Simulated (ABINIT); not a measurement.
Input and output of a self-consistent single point for Ba₂Hg (P1, 3 atoms in the cell) (ABINIT)

Computed with PBEsol, PAW (JTH v2.0 PBE PAW, files made for PBE) (plane waves; ABINIT).

This input was run:

```
# Ba2Hg, JTH v2.0 PBE PAW
pp_dirpath "./"
pseudos "Ba.GGA_PBE-JTH.xml, Hg.GGA_PBE-JTH.xml"
acell 3*1.0 Angstrom
rprim
        -2.1140900000    2.1140900000    7.6804500000
         2.1140900000   -2.1140900000    7.6804500000
         2.1140900000    2.1140900000   -7.6804500000
natom 3
ntypat 2
znucl 56 80
typat 1 1 2
xcart
         2.1255610523    2.0995281481   -2.0024162022
         2.1264088024    2.1007860316    2.0041135817
         2.0902980311   -2.0862220656    7.6787449401
      Angstrom
ecut 21 Ha
pawecutdg 42 Ha
pawxcdev 0
ixc -116133
occopt 3
tsmear 0.00367493
nband 22
kptopt 1
ngkpt 4 4 6
nshiftk 1
shiftk 0 0 0
nstep 100
tolvrs 1.0e-11
prtwf 0
prtden 0
enunit 2
```

The program printed (abridged):

```
 Symmetries : space group P1 (#  1); Bravais aP (primitive triclinic)

 -outvars: echo values of preprocessed input variables --------
            acell      1.8897261329E+00  1.8897261329E+00  1.8897261329E+00 Bohr
             ecut      2.10000000E+01 Hartree
           enunit           2
              ixc     -116133
         kptrlatt        4    0    0      0    4    0      0    0    6
          kptrlen      4.46292488E+01
            natom           3
            nband          22
            ngfft          72      72      72
          ngfftdg          96      96      96
             nkpt          52
            nstep         100
             nsym           1
           ntypat           2
           occopt           3
        pawecutdg      4.20000000E+01 Hartree
         pawxcdev           0
            rprim     -2.1140900000E+00  2.1140900000E+00  7.6804500000E+00
                       2.1140900000E+00 -2.1140900000E+00  7.6804500000E+00
                       2.1140900000E+00  2.1140900000E+00 -7.6804500000E+00
          spgroup           1
           tolvrs      1.00000000E-11
           tsmear      3.67493000E-03 Hartree
            typat      1  1  2
           useylm           1
             xred      3.6619800000E-01  3.7235499999E-01  9.9926900000E-01
                       6.2732200000E-01  6.3338200000E-01  9.9976699999E-01
                       6.4800000047E-03  9.9426199999E-01  9.6399999527E-04
            znucl       56.00000   80.00000

== DATASET  1 ==================================================================

 Real(R)+Recip(G) space primitive vectors, cartesian coordinates (Bohr,Bohr^-1):
 R(1)= -3.9950511  3.9950511 14.5139471  G(1)=  0.0000000  0.1251548  0.0344496
 R(2)=  3.9950511 -3.9950511 14.5139471  G(2)=  0.1251548  0.0000000  0.0344496
 R(3)=  3.9950511  3.9950511-14.5139471  G(3)=  0.1251548  0.1251548  0.0000000
 Unit cell volume ucvol=  9.2659555E+02 bohr^3
 Angles (23,13,12)=  1.50274225E+02  1.50274225E+02  4.25390186E+01 degrees

 Coarse grid specifications (used for wave-functions):

 getcut: wavevector=  0.0000  0.0000  0.0000  ngfft=  72  72  72
         ecut(hartree)=     21.000   => boxcut(ratio)=   2.24148

 Fine grid specifications (used for densities):

 getcut: wavevector=  0.0000  0.0000  0.0000  ngfft=  96  96  96
         ecut(hartree)=     42.000   => boxcut(ratio)=   2.11320

   5.31665228E+03                                ecore*ucvol(ha*bohr**3)

_setup2: Arith. and geom. avg. npw (full set) are    4258.469    4258.453

--- !BeginCycle
solver: {iscf: 17, nstep: 100, nline: 4, wfoptalg: 10, }
tolerances: {tolvrs: 1.00E-11, }
...

     iter   Etot(hartree)      deltaE(h)  residm     nres2
 ETOT  1  -93.849079516068    -9.385E+01 4.434E-02 3.696E+01
 ETOT  2  -94.032420072027    -1.833E-01 4.014E-03 3.353E+01
 ETOT  3  -93.984510855476     4.791E-02 1.743E-03 6.122E+00
 ETOT  4  -93.979276140918     5.235E-03 1.801E-03 7.184E-01
 ETOT  5  -93.978634546244     6.416E-04 6.550E-04 7.803E-02
 ETOT  6  -93.978741385866    -1.068E-04 8.100E-04 3.685E-03
   [... 7 lines left out ...]
 ETOT 14  -93.978743013526    -4.083E-11 6.323E-05 1.877E-09
 ETOT 15  -93.978743013528    -2.117E-12 6.397E-05 1.337E-10
 ETOT 16  -93.978743013528    -5.684E-13 8.951E-05 3.201E-11
 ETOT 17  -93.978743013528     2.842E-14 8.513E-05 2.528E-11
 ETOT 18  -93.978743013529    -3.553E-13 1.113E-04 7.266E-13

 At SCF step   18       nres2   =  7.27E-13 < tolvrs=  1.00E-11 =>converged.

 Cartesian components of stress tensor (hartree/bohr^3)
  sigma(1 1)=  3.79473625E-05  sigma(3 2)= -1.43637350E-06
  sigma(2 2)=  3.79177265E-05  sigma(3 1)= -1.50968305E-06
  sigma(3 3)=  4.42272892E-05  sigma(2 1)=  1.20635372E-06

 ----iterations are completed or convergence reached----

 reduced coordinates (array xred) for    3 atoms
       0.366198000005      0.372354999991      0.999268999995
       0.627321999996      0.633381999996      0.999766999986
       0.006480000005      0.994261999991      0.000963999995
 cartesian forces (eV/Angstrom) at end:
    1     -0.03237637487517     0.02704228423021     0.16295386286990
    2     -0.02202067548372     0.03604102783504    -0.16678097993441
    3      0.05439705035890    -0.06308331206525     0.00382711706451
 frms,max,avg= 8.4909381E-02 1.6678098E-01  -4.072E-04  1.401E-04 -1.615E-04 e/A
 length scales=  1.889726132886  1.889726132886  1.889726132886 bohr
              =  1.000000000000  1.000000000000  1.000000000000 angstroms
 Fermi (or HOMO) energy (hartree) =   0.09667   Average Vxc (hartree)=  -0.31241
 Eigenvalues (hartree) for nkpt=  52  k points:
 kpt#   1, nband= 22, wtk=  0.01042, kpt=  0.0000  0.0000  0.0000 (reduced coord)
  -0.95800   -0.95655   -0.42468   -0.40579   -0.40574   -0.40554   -0.40551   -0.40540
  -0.16536   -0.16110   -0.15892   -0.15864   -0.15861   -0.10560    0.04415    0.07199
   0.11595    0.13011    0.14469    0.17257    0.17279    0.21475
      occupation numbers for kpt#   1
   2.00000    2.00000    2.00000    2.00000    2.00000    2.00000    2.00000    2.00000
   2.00000    2.00000    2.00000    2.00000    2.00000    2.00000    2.00000    1.99758
   0.01048    0.00022    0.00000    0.00000    0.00000    0.00000
 prteigrs : prtvol=0 or 1, do not print more k-points.

 Fermi (or HOMO) energy (eV) =   2.63054   Average Vxc (eV)=  -8.50120
 Eigenvalues (   eV  ) for nkpt=  52  k points:
 kpt#   1, nband= 22, wtk=  0.01042, kpt=  0.0000  0.0000  0.0000 (reduced coord)
 -26.06839  -26.02907  -11.55626  -11.04199  -11.04065  -11.03532  -11.03437  -11.03137
  -4.49954   -4.38372   -4.32456   -4.31677   -4.31608   -2.87349    1.20136    1.95885
   3.15520    3.54052    3.93722    4.69586    4.70180    5.84377
 prteigrs : prtvol=0 or 1, do not print more k-points.

--- !EnergyTerms
comment             : Components of total free energy in Hartree
kinetic             :  2.79712856181907E+01
hartree             :  2.26505692972839E+01
xc                  : -2.21559158036375E+01
Ewald energy        : -6.86674435909849E+01
psp_core            :  5.73783491578572E+00
local_psp           : -6.14133968941920E+01
spherical_terms     :  1.90156091001290E+00
internal            : -9.39755055475413E+01
'-kT*entropy'       : -3.23754912875759E-03
total_energy        : -9.39787430966700E+01
total_energy_eV     : -2.55729165308381E+03
...

-Cartesian components of stress tensor (GPa)         [Pressure= -1.1777E+00 GPa]
- sigma(1 1)=  1.11644976E+00  sigma(3 2)= -4.22595602E-02
- sigma(2 2)=  1.11557784E+00  sigma(3 1)= -4.44164014E-02
- sigma(3 3)=  1.30121155E+00  sigma(2 1)=  3.54921459E-02

 Calculation completed.
```

The run converged in 18 iterations.

The starting cell comes from a database of computed structures (which also holds hypothetical and non-ambient phases and stackings), without a prior relaxation at this level. Its atoms were displaced at random from the sites of space group no. 139. The potentials were made for another functional than the one used.

Cost on one core of a shared machine: roughly 10 min.
